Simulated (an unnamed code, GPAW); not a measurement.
# 1T-FeClI under H-SiSi-Cl chair, AB in an electric field

Wanted: the out-of-plane polarisability of 1T-FeClI under H-SiSi-Cl chair, AB.

Method: unnamed-code plane waves; layer without images along its normal, relaxation of atoms and in-plane cell, with D3(BJ) dispersion, in the first sound run; inputs show where later runs differ, in GPAW 26.7.0 and the unnamed code.

## (1) Set-up

The cell holds 7 atoms: 1 I, 1 Fe, 2 Cl, 2 Si and 1 H. Its edges and angles: a = 3.633 Å, b = 3.633 Å, c = 28.019 Å, α = 90.0°, β = 90.0°, γ = 120.0°. Regions: layer 1: 1T-FeClI, 3 atoms (1 I, 1 Fe and 1 Cl); layer 2: H-SiSi-Cl chair, 4 atoms (1 Cl, 2 Si and 1 H). Vacuum lies along c.

## (2) Relaxation

The atoms are relaxed first, since the surface dipole, and with it the work function, follows the positions of the outer layers.

Input file input.yaml:

```yaml
crystal:
  lattice:
    - [3.633491, 0.0, 0.0]
    - [-1.8167455, 3.1466955104, 0.0]
    - [0.0, 0.0, 28.0193845381]
  atoms:
    - { symbol: I, position: [0.6666666667, 0.3333333333, 0.3212061988] }
    - { symbol: Fe, position: [0.0, 0.0, 0.3805769018], spin: 4.0 }
    - { symbol: Cl, position: [0.3333333333, 0.6666666667, 0.4150478224] }
    - { symbol: Cl, position: [0.0, 0.0, 0.5256855131] }
    - { symbol: Si, position: [0.0, 0.0, 0.6017043135] }
    - { symbol: Si, position: [0.6666666667, 0.3333333333, 0.628114601] }
    - { symbol: H, position: [0.6666666667, 0.3333333333, 0.6787938012] }
  periodic: [true, true, false]
magnetization:
  spin_polarized: true
kpoints:
  mp_grid: { grid: [9, 9, 1] }
hamiltonian:
  xc: pbe
  dispersion: d3bj
scf:
  occupations: { method: fermi_dirac, width: 0.05 }
relax:
  f_tol: 0.01
  max_steps: 90
  cell: {}
```

Launch:

```console
> dft run input.yaml --threads 4 --pin off --max-ram 8192MiB --backend cpu --events-out ev --progress --plain --runs-dir out
```

Numbers of over 12 decimals in the logs are rounded to 6 here.

Log:

```text
Warning: crystal.periodic: the lattice vector that does not repeat stood 0.000° off the slab's normal, 28.019 Å along it as the deck builds it. The run solves the slab on a vector along the normal, 43.839 Å long, with every atom where it was (on the deck's vector they left 18.00 Å outside them, and the widest stretch free of ions among them is 3.10 Å). A fractional position that the run reports is one of the run's ce [...]
crystal.periodic: the lattice vector that does not repeat stood 0.000° off the slab's normal, 28.019 Å along it as the deck builds it. The run solves the slab on a vector along the normal, 43.839 Å long, with every atom where it was (on the deck's vector they left 18.00 Å outside them, and the widest stretch free of ions among them is 3.10 Å). A fractional position that the run reports is one of the run's cell, which [...]
Engine: dft, x86_64-unknown-linux-gnu
Pseudopotentials: kind: paw
Pseudopotential: I, paw, valence charge 17, recommended cutoff 420 eV (normal), I.paw
Pseudopotential: Fe, paw, valence charge 16, recommended cutoff 420 eV (normal), Fe.paw
Pseudopotential: Cl, paw, valence charge 7, recommended cutoff 420 eV (normal), Cl.paw
Pseudopotential: Si, paw, valence charge 4, recommended cutoff 420 eV (normal), Si.paw
Pseudopotential: H, paw, valence charge 1, recommended cutoff 420 eV (normal), H.paw
Functional definition: PBE
  parameter kappa = 0.804
  parameter beta = 0.066725
  exchange = pbe_x(kappa = kappa, mu = beta*pi^2/3)
  correlation = pbe_c(beta = beta)
Crystal: 7 atoms, lattice volume = 501.230 Å³
Basis set: ecut = 420 eV, 9651 PW (Γ), exchange–correlation on 50×50×600 points (8 copies of the dense FFT grid, shifted against one another)
Bands: 37, of which v1, the nominal top of the filled ones, is band 28 counted from 1 (27 counted from 0)
Symmetry: 6 space group operations
Space group: P3m1 (ITA 156), of the structure as read, at distance tolerance 7.9e-5 Å
Magnetic group: BNS 156.49 (UNI 1279), of the structure as read, at distance tolerance 7.9e-5 Å
k-points: 12 of 81 (time reversal used)
Non-local potential: I, projectors of the file, l = 0: 2, l = 1: 2, l = 2: 2, l = 3: 2
Non-local potential: Fe, projectors of the file, l = 0: 3, l = 1: 2, l = 2: 3, l = 3: 1
Non-local potential: Cl, projectors of the file, l = 0: 2, l = 1: 2, l = 2: 2
Non-local potential: Si, projectors of the file, l = 0: 2, l = 1: 2, l = 2: 2
Non-local potential: H, projectors of the file, l = 0: 2, l = 1: 1
PAW form: soft (Blöchl's): semilocal exchange-correlation on the pseudo side does not see the compensation charge
PAW one-centre angular grid: I, 590 points (default); XC on 64 Gauss nodes
PAW one-centre angular grid: Fe, 590 points (default); XC on 64 Gauss nodes
PAW one-centre angular grid: Cl, 110 points (default); XC on 64 Gauss nodes
PAW one-centre angular grid: Si, 110 points (default); XC on 64 Gauss nodes
PAW one-centre angular grid: H, 110 points (default); XC on 64 Gauss nodes
Starting moments: Σ|m| = 4 μB on 1 of 7 sites
Initial wavefunctions: pseudopotential atomic-orbital guess
Functional: x = pbe(κ = 0.804, μ = 0.219515), c = pbe(β = 0.066725)
SCF iter   1: F=—  HF=-15442.634320 eV  |F-HF|=—  |Δ(HF+E_count)|=         —  Δρ=1.24e-2 (↑1.23e-2 ↓1.24e-2)  dr2=3.71e0  dr2_m=4.91e-2  M=4.141 μB ∫|m|=4.152 μB  β_m=0.30  ethr=3.10e-3  ⟨swp⟩=16.4  Hψ=6871  notcnv=0  defer=6
Mixer restart at iter 1: flushing history
preconditioner: auto → LDOS  [metal: Δε(μ)=0.045 eV  Ē_g=9.723 eV  σ=0.050 eV  W_gap=0.21  n_scr=26 (ndim 8)  ℏωp=10.2 eV  f_vac=0.694  D(μ)=3.99/eV (n_scr^D=16)]
spin=Collinear: LDOS preconditioning applied to the charge; magnetization (m = ρ↑ − ρ↓) channel mixes plain (no charge-response kernel on spin).
SCF iter   2: F=—  HF=-15442.460371 eV  |F-HF|=—  |Δ(HF+E_count)|=   1.74e-1  Δρ=8.66e-3 (↑8.47e-3 ↓8.66e-3)  dr2=1.56e0  dr2_m=3.01e-2  M=4.079 μB ∫|m|=4.105 μB  β_m=0.56  ethr=3.10e-3  ⟨swp⟩=3.0  Hψ=1388  notcnv=0  defer=48
SCF iter   3: F=—  HF=-15442.488823 eV  |F-HF|=—  |Δ(HF+E_count)|=   2.85e-2  Δρ=4.30e-3 (↑4.30e-3 ↓2.54e-3)  dr2=5.76e-2  dr2_m=3.96e-2  M=3.926 μB ∫|m|=3.950 μB  β_m=0.78  ethr=2.79e-3  ⟨swp⟩=5.8  Hψ=2016  notcnv=0  defer=46
SCF iter   4: F=—  HF=-15442.556523 eV  |F-HF|=—  |Δ(HF+E_count)|=         —  Δρ=3.06e-3 (↑1.11e-3 ↓3.06e-3)  dr2=4.81e-2  dr2_m=1.72e-2  M=3.804 μB ∫|m|=3.834 μB  β_m=0.78  ethr=1.03e-4  ⟨swp⟩=4.2  Hψ=2440  notcnv=0  defer=54
SCF iter   5: F=—  HF=-15442.591216 eV  |F-HF|=—  |Δ(HF+E_count)|=   3.47e-2  Δρ=1.71e-3 (↑1.71e-3 ↓1.26e-3)  dr2=4.02e-1  dr2_m=7.12e-4  M=3.824 μB ∫|m|=3.855 μB  β_m=0.30  ethr=8.59e-5  ⟨swp⟩=5.4  Hψ=2338  notcnv=0  defer=59  recentre
SCF iter   6: F=—  HF=-15442.552263 eV  |F-HF|=—  |Δ(HF+E_count)|=   3.90e-2  Δρ=1.54e-3 (↑1.00e-3 ↓1.54e-3)  dr2=6.02e-3  dr2_m=6.77e-3  M=3.808 μB ∫|m|=3.839 μB  β_m=0.77  ethr=8.59e-5  ⟨swp⟩=5.3  Hψ=2230  notcnv=0  defer=57
SCF iter   7: F=—  HF=-15442.559166 eV  |F-HF|=—  |Δ(HF+E_count)|=   6.90e-3  Δρ=4.91e-4 (↑4.53e-4 ↓4.91e-4)  dr2=1.61e-2  dr2_m=1.69e-5  M=3.798 μB ∫|m|=3.830 μB  β_m=0.56  ethr=1.08e-5  ⟨swp⟩=3.1  Hψ=2035  notcnv=0  defer=58
SCF iter   8: F=—  HF=-15442.555810 eV  |F-HF|=—  |Δ(HF+E_count)|=   3.36e-3  Δρ=1.80e-4 (↑1.35e-4 ↓1.80e-4)  dr2=3.82e-3  dr2_m=2.33e-5  M=3.797 μB ∫|m|=3.828 μB  β_m=0.55  ethr=1.08e-5  ⟨swp⟩=2.8  Hψ=1834  notcnv=0  defer=56
SCF iter   9: F=—  HF=-15442.555207 eV  |F-HF|=—  |Δ(HF+E_count)|=   6.04e-4  Δρ=1.09e-4 (↑6.01e-5 ↓1.09e-4)  dr2=1.86e-3  dr2_m=1.52e-5  M=3.797 μB ∫|m|=3.828 μB  β_m=0.78  ethr=6.83e-6  ⟨swp⟩=1.5  Hψ=1010  notcnv=0  defer=56
SCF iter  10: F=—  HF=-15442.554873 eV  |F-HF|=—  |Δ(HF+E_count)|=   3.33e-4  Δρ=1.19e-4 (↑5.64e-5 ↓1.19e-4)  dr2=5.17e-4  dr2_m=9.61e-6  M=3.798 μB ∫|m|=3.828 μB  β_m=0.61  ethr=3.32e-6  ⟨swp⟩=3.1  Hψ=1476  notcnv=0  defer=58
SCF iter  11: F=—  HF=-15442.554758 eV  |F-HF|=—  |Δ(HF+E_count)|=   1.15e-4  Δρ=2.39e-5 (↑1.89e-5 ↓2.39e-5)  dr2=1.08e-5  dr2_m=5.09e-7  M=3.798 μB ∫|m|=3.828 μB  β_m=0.66  ethr=9.23e-7  ⟨swp⟩=2.9  Hψ=1594  notcnv=0  defer=55
SCF iter  12: F=—  HF=-15442.554735 eV  |F-HF|=—  |Δ(HF+E_count)|=   2.33e-5  Δρ=9.59e-6 (↑9.26e-6 ↓9.59e-6)  dr2=2.08e-6  dr2_m=1.77e-7  M=3.798 μB ∫|m|=3.829 μB  β_m=0.64  ethr=1.93e-8  ⟨swp⟩=3.1  Hψ=1755  notcnv=0  defer=55
SCF iter  13: F=—  HF=-15442.554735 eV  |F-HF|=—  |Δ(HF+E_count)|=   5.33e-7  Δρ=4.01e-6 (↑3.35e-6 ↓4.01e-6)  dr2=3.00e-7  dr2_m=1.46e-8  M=3.798 μB ∫|m|=3.829 μB  β_m=0.63  ethr=3.71e-9  ⟨swp⟩=2.7  Hψ=1594  notcnv=0  defer=55
[...]
relax step   9: F+E_penalty+E_count = -15443.53716080 eV  Δ(F+E_penalty+E_count) = +1.796e-6 eV  max|allowed force component| = 2.943e-3 eV/Å  Δτ_max = 0.0027 Å  P = +0.008 N/m  Ω = 556.692 Å³  energy of the carried Pulay correction = -3.440e-5 eV  fix = [c, alpha, beta]  reactions: c +0.000 N/m  (8 SCF iters, dr2 threshold 3.25e-9 eV, accepted)
iter 1 solved again at ethr=2.83e-6 eV; its pass at ethr=3.10e-3 eV (dr2=1.59e-3 eV) is discarded
SCF iter   1: F=—  HF=-15443.536244 eV  |F-HF|=—  |Δ(HF+E_count)|=         —  Δρ=1.70e-5 (↑1.70e-5 ↓1.29e-5)  dr2=1.52e-7  dr2_m=4.13e-8  M=4.000 μB ∫|m|=4.027 μB  β_m=0.65  ethr=2.83e-6  ⟨swp⟩=4.6  Hψ=9307  notcnv=0
eigensolver tolerance schedule: the retry pair's looser diagonalisation over-reported the residual by 10445.79 of it (diagonalisation noise at an unbounded share of the residual, at the tolerance the schedule requests for it); recorded, not acted on — ethr = c·dr2/N_el stays at c = 1.0e-1
preconditioner: auto → LDOS  [metal: Δε(μ)=0.038 eV  Ē_g=9.067 eV  σ=0.050 eV  W_gap=0.19  n_scr=22 (ndim 8)  ℏωp=9.7 eV  f_vac=0.701  D(μ)=2.70/eV (n_scr^D=12)]
spin=Collinear: LDOS preconditioning applied to the charge; magnetization (m = ρ↑ − ρ↓) channel mixes plain (no charge-response kernel on spin).
SCF iter   2: F=—  HF=-15443.536976 eV  |F-HF|=—  |Δ(HF+E_count)|=   7.32e-4  Δρ=6.09e-6 (↑6.09e-6 ↓4.72e-6)  dr2=1.21e-7  dr2_m=5.08e-9  M=4.000 μB ∫|m|=4.027 μB  β_m=0.45  ethr=2.71e-10  ⟨swp⟩=5.5  Hψ=3133  notcnv=0
SCF iter   3: F=—  HF=-15443.537040 eV  |F-HF|=—  |Δ(HF+E_count)|=   6.33e-5  Δρ=4.73e-6 (↑4.73e-6 ↓3.60e-6)  dr2=3.28e-8  dr2_m=3.23e-9  M=4.000 μB ∫|m|=4.027 μB  β_m=0.47  ethr=2.16e-10  ⟨swp⟩=2.1  Hψ=1231  notcnv=0
SCF iter   4: F=—  HF=-15443.537149 eV  |F-HF|=—  |Δ(HF+E_count)|=   1.10e-4  Δρ=2.13e-6 (↑2.13e-6 ↓1.63e-6)  dr2=2.84e-8  dr2_m=7.63e-10  M=4.000 μB ∫|m|=4.027 μB  β_m=0.41  ethr=5.85e-11  ⟨swp⟩=3.0  Hψ=1534  notcnv=0
SCF iter   5: F=—  HF=-15443.537181 eV  |F-HF|=—  |Δ(HF+E_count)|=   3.17e-5  Δρ=1.10e-6 (↑1.10e-6 ↓8.32e-7)  dr2=1.39e-9  dr2_m=2.32e-10  M=4.000 μB ∫|m|=4.027 μB  β_m=0.40  ethr=5.07e-11  ⟨swp⟩=2.2  Hψ=1201  notcnv=0
SCF iter   6: F=—  HF=-15443.537191 eV  |F-HF|=—  |Δ(HF+E_count)|=   1.03e-5  Δρ=4.60e-7 (↑4.60e-7 ↓3.51e-7)  dr2=1.78e-10  dr2_m=5.13e-11  M=4.000 μB ∫|m|=4.027 μB  β_m=0.51  ethr=2.47e-12  ⟨swp⟩=3.6  Hψ=1786  notcnv=0
SCF iter   7: F=—  HF=-15443.537197 eV  |F-HF|=—  |Δ(HF+E_count)|=   5.43e-6  Δρ=1.30e-7 (↑1.30e-7 ↓9.93e-8)  dr2=4.17e-11  dr2_m=6.28e-12  M=4.000 μB ∫|m|=4.027 μB  β_m=0.56  ethr=1.00e-12  ⟨swp⟩=2.8  Hψ=1334  notcnv=0
iter 8 met the thresholds in force, and the SCF goes on: an eigenvalue changes by 0.93 meV, over its tolerance of 0.05 meV (output.eigenvalues, Limitations)
SCF iter   8: F=-15443.537198 eV  HF=-15443.537198 eV  |F-HF|=5.79e-8  |Δ(HF+E_count)|=   9.99e-7  Δρ=1.78e-8 (↑1.70e-8 ↓1.78e-8)  dr2=2.32e-12  dr2_m=2.24e-13  M=4.000 μB ∫|m|=4.027 μB  β_m=0.64  ethr=1.00e-12  ⟨swp⟩=7.1  Hψ=5150  notcnv=0
iter 9 met the thresholds in force, and the SCF goes on: an eigenvalue changes by 0.78 meV, over its tolerance of 0.05 meV (output.eigenvalues, Limitations)
SCF iter   9: F=-15443.537198 eV  HF=-15443.537198 eV  |F-HF|=7.82e-10  |Δ(HF+E_count)|=   5.72e-8  Δρ=9.76e-9 (↑3.30e-9 ↓9.76e-9)  dr2=8.16e-13  dr2_m=9.47e-14  M=4.000 μB ∫|m|=4.027 μB  β_m=1.00  ethr=1.00e-12  ⟨swp⟩=5.8  Hψ=4114  notcnv=0
Mixer restart at iter 9: flushing history
SCF iter  10: F=-15443.537198 eV  HF=-15443.537198 eV  |F-HF|=9.09e-11  |Δ(HF+E_count)|=  6.77e-10  Δρ=6.82e-9 (↑6.82e-9 ↓6.40e-9)  dr2=1.49e-12  dr2_m=7.32e-15  M=4.000 μB ∫|m|=4.027 μB  ethr=1.00e-12  ⟨swp⟩=5.2  Hψ=3953  notcnv=0
SCF 10 converged in 10 iterations: F = -15443.537198 eV  dr2 = 1.49e-12
relax step  10: F+E_penalty+E_count = -15443.53719780 eV  Δ(F+E_penalty+E_count) = -3.701e-5 eV  max|allowed force component| = 2.932e-3 eV/Å  Δτ_max = 0.0000 Å  P = +0.008 N/m  Ω = 556.692 Å³  fix = [c, alpha, beta]  reactions: c +0.000 N/m  stress off target by 7.87e-3 N/m on what of the cell is left free  SCF on the basis re-selected at this cell (its energy is not comparable with the rows above)  (10 SCF iters)
basis re-selected at this cell: Δ(F+E_penalty+E_count) = -3.701e-5 eV, ΔP = -0.000 N/m vs the last step (what re-selecting the basis moved, of the pressure what is left beyond the Pulay correction that the steps carried, after the strain that the cell walked since its last selection, with what the two solves' SCF thresholds leave and, on support functions, any second-order correction that the steps lacked; it is no m [...]
SCF converged after 10 iterations
an eigenvalue changed by more than its tolerance at an iteration that met the thresholds in force, so the SCF went on 2 times, its first undamped step at iteration 9: the last check found none over its tolerance
Magnetization: 3.9998 μB (29.9999 up, 26.0001 down)
Absolute magnetization: 4.0277 μB (∫|ρ↑−ρ↓|, with the PAW one-centre terms)
Spin contamination: 0.0156 ħ² per cell (⟨S²⟩ above its minimum at these occupations)
Per-site moments (μB) at R_I (Å): [(0.188202, 1.150645), (3.417669, 1.041890), (0.129387, 1.041890), (0.000712767, 0.853041), (0.000108949, 0.853041), (1.5229468728202825e-5, 0.620108), (3.61794656193797e-5, 0.620108)]
Free energy (F): -15443.537198 eV
Harris-Foulkes:  -15443.537198 eV  (|F-HF|=9.09e-11)
Internal energy: -15443.514256 eV  (E = F + TS)
E sigma→0 (E₀):  -15443.525727 eV
Entropy (-TS):   -0.022942 eV (-3.277 meV/atom)
Fermi energy:    -4.556511 eV
--- Per-component energies (eV) ---
  E_band       = -1417.439076
  E_kinetic    = 946.242107
  E_local      = -174383.824898  (includes V_loc(G=0)·N_el)
  E_nonlocal   = 250.779146
  E_hartree    = 86557.737011
  E_xc         = -574.756435
  E_vxc        = -622.952368  (∫ρ·V_xc dr)
  E_paw        = -8532.956362  (= ΣΔE_a)
  E_vpaw       = -723.157118  (= ΣTr[D̂ρ^β])
  E_aug_tail   = -0.000184  (compensation charges beyond the density's cutoff)
  E_ewald      = 80294.643441
  E_disp       = -1.378083  (pairwise vdW)
  E_smearing   = -0.022942  (= −TS)
  E_closure    = 0.000000  (closes the sum)
  Σ components = -15443.537198   (vs F -15443.537198, Δ=0.00e0)
--- Forces (eV/Å), atoms counted from 1 ---
  atom   1  I      0.00000000     0.00000000     0.00076722
  atom   2  Fe     0.00000000    -0.00000000    -0.00293284
  atom   3  Cl     0.00000000    -0.00000000     0.00254690
  atom   4  Cl     0.00000000     0.00000000    -0.00076820
  atom   5  Si     0.00000000    -0.00000000    -0.00085799
  atom   6  Si     0.00000000     0.00000000     0.00198066
  atom   7  H      0.00000000     0.00000000    -0.00073916
  max |Σ_I F_I| component: 3.42e-6 eV/Å
--- 2D stress c σ (N/m, compression-positive) ---
        0.007869       0.000000      -0.000000
        0.000000       0.007869       0.000000
       -0.000000       0.000000       0.000000
  P = ½ c Tr σ = 0.0079 N/m
--- Relaxed structure (8 steps of the walk, 8 accepted, 2 SCFs on fresh bases) ---
  F+E_penalty+E_count = -15443.53719780 eV   max|allowed force component| = 2.932e-3 eV/Å   (the final SCF, on the basis selected at the relaxed cell)
  cell:  # Å, volume = 556.6921 Å³
    - [3.829244, 0.0, 0]
    - [-1.914622, 3.316222, 0]
    - [0, 0, 43.838769]
  atoms:
    - { symbol: I, position: [0.666667, 0.333333, 0.201845] }
    - { symbol: Fe, position: [4.6204275168424865e-17, 0, 0.240645] }
    - { symbol: Cl, position: [0.333333, 0.666667, 0.268507] }
    - { symbol: Cl, position: [5.204304853533454e-17, 0, 0.337166] }
    - { symbol: Si, position: [4.985481081473434e-17, 0, 0.384338] }
    - { symbol: Si, position: [0.666667, 0.333333, 0.401449] }
    - { symbol: H, position: [0.666667, 0.333333, 0.435741] }
```

Wall time 1.9 min (4 threads of Intel Xeon Platinum 8488C (Sapphire Rapids), shared host); peak memory 1.2 GiB; 7 min of CPU time.

The steps of the relaxation:

```
step  energy less that of the first step (eV)  largest force component (eV/Å)  volume (Å³)
   1                                   0.0000                          2.0084       501.23
   2                                  -0.7153                          1.0251       516.89
   3                                  -0.8592                          0.8997       562.85
   4                                  -0.9550                          0.3389       564.75
   5                                  -0.9755                          0.0626       559.20
   6                                  -0.9771                          0.0306       556.48
   7                                  -0.9772                          0.0053       556.10
  8*                                  -0.9824                          0.0048       556.10
   9                                  -0.9824                          0.0029       556.69
 10*                                  -0.9825                          0.0029       556.69
```

Relaxation steps marked * repeat the geometry before them on a plane-wave basis chosen anew for their cell, so energy and pressure can jump there.

The run keeps the 6 symmetry operations that it works with, so distortions that break them were not tested.

```
cell as run  before  after  change
      a (Å)   3.633  3.829  +5.4 %
      b (Å)   3.633  3.829  +5.4 %
```

The atoms that moved most (Å, along periodic axes as changes of fractional coordinates times the final cell, across vacuum about the mean position):

```
atom     dx     dy      dz  length
  I1  0.000  0.000  -0.151   0.151
 Cl3  0.000  0.000   0.142   0.142
 Fe2  0.000  0.000  -0.114   0.114
  H7  0.000  0.000   0.083   0.083
 Cl4  0.000  0.000   0.052   0.052
 Si5  0.000  0.000  -0.010   0.010
```

Final coordinates:

```
I Fe Cl Si H
1.0
     3.82924    0.00000    0.00000
    -1.91462    3.31622    0.00000
     0.00000    0.00000   43.83877
I Fe Cl Si H
1 1 2 2 1
Direct
  0.66667 0.33333 0.20184
  0.00000 0.00000 0.24065
  0.33333 0.66667 0.26851
  0.00000 0.00000 0.33717
  0.00000 0.00000 0.38434
  0.66667 0.33333 0.40145
  0.66667 0.33333 0.43574
```

This step gave:

| Item | Value |
| --- | --- |
| free energy | -15443.5372 eV |
| smearing term TS | 0.02294 eV |
| magnetization | 4.000 μB |
| absolute magnetization | 4.028 μB |
| site moments | 0.1882, 3.418, 0.1294, 7.13e-4, 1.09e-4, 1.52e-5, 3.62e-5 μB |
| symmetry operations | 6 |

Site moment by atom:

```
atom  site moment (μB)
  I1              0.19
 Fe2              3.42
 Cl3              0.13
 Cl4              0.00
 Si5              0.00
 Si6              0.00
  H7              0.00
```

The relaxation lowered the energy of the cell by 0.982 eV.

(Part 1 of 3 ends here.)

[Logs are printed without paths, hosts, clocks, repeated set-up lines and the standing remarks that a program may print on its own settings, such as how far it seeks lower states.]

[Hosts, paths, dates, database ids (printed as entryN), source tags and the programs' standing remarks are cut or masked in the printed files.]
